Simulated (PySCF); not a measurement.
Gas-phase reaction: SiCl₂F₂ + 2 ClF = SiF₄ + 4 Cl

Method: PySCF energies plus ideal-gas RRHO corrections (1 bar). † marks an energy on the PBE0/def2-TZVP geometry and frequencies; other levels use their own. Open shells (unrestricted): Cl (multiplicity 2); the rest are closed-shell singlets. Spin-orbit splitting is ignored; it lowers the true energy and changes the entropy of Cl.

```
level              ΔH°(298 K), kJ
-----------------  --------------
BLYP/def2-TZVP†               138
HF/def2-TZVP†                -237
M06-2X/def2-TZVP†      (withheld)
PBE/def2-SVP                  205
PBE/def2-TZVP†                216
PBE0/def2-SVP†         (withheld)
PBE0/def2-TZVP         (withheld)
```

**Question.** What belongs in the gaps?

**Answer.** 
- M06-2X/def2-TZVP†, ΔH°(298 K), kJ: 125
- PBE0/def2-SVP†, ΔH°(298 K), kJ: 132
- PBE0/def2-TZVP, ΔH°(298 K), kJ: 149
